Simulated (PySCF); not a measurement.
Gas-phase reaction: 2 GaCl2 + 2 HCl + GaH ⇌ 3 GaHCl2

Energies from PySCF, thermal terms from the rigid-rotor harmonic-oscillator model, ideal gas at 1 bar. † marks an energy on the PBE0/def2-TZVP geometry and frequencies. MP2 freezes the core. Open shells (unrestricted): GaCl2 (multiplicity 2); the rest are closed-shell singlets. Ga: all electrons, no relativistic terms. GaCl2, GaH, GaHCl2: computed as isolated molecules; such fragments, hydroxides, amides, oligomers or adducts are transient or little studied in the gas. MP2 isn't extrapolated to the basis-set limit.

ωB97X-V/def2-TZVP† gives ΔH°(298 K) = -550 kJ.

Problem. What do PBE0/def2-QZVP†, HF/def2-TZVP†, MP2/def2-TZVPP† give?

Solution. PBE0/def2-QZVP†: -502 kJ; HF/def2-TZVP†: -460 kJ; MP2/def2-TZVPP†: -558 kJ. For scale, ΔH°(298 K) is -550 kJ at this level, -518 kJ at ωB97M-V/def2-TZVP†, and runs from -561 to -429 kJ over the 20 levels computed.
